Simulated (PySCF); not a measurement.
Gas-phase reaction: 5 H2SiNH ⇌ 4 N + H3SiNH2 + 2 Si2H5

Method: PySCF energies plus ideal-gas RRHO corrections (1 bar). † marks an energy on the PBE0/def2-TZVP geometry and frequencies; other levels use their own. CCSD(T) freezes the core. 6-31G* has spherical d functions here. Open shells (unrestricted): N (multiplicity 4), Si2H5 (multiplicity 2); the rest are closed-shell singlets. B3LYP is the form with VWN-RPA correlation. H2SiNH, H3SiNH2, Si2H5: computed as isolated molecules; such fragments, hydroxides, amides, oligomers or adducts are transient or little studied in the gas. CCSD(T) isn't extrapolated to the basis-set limit.

BLYP/def2-TZVP† gives ΔH°(298 K) = 1622 kJ.

Task: What do CCSD(T)/def2-TZVPP†, PBE/def2-SVP, B3LYP/6-31G* give?

Result: CCSD(T)/def2-TZVPP†: 1337 kJ; PBE/def2-SVP: 1562 kJ; B3LYP/6-31G*: 1350 kJ. For scale, ΔH°(298 K) is 1622 kJ at this level, 1476 kJ at ωB97M-V/def2-TZVP†, and runs from 88 to 3465 kJ over the 20 levels computed.
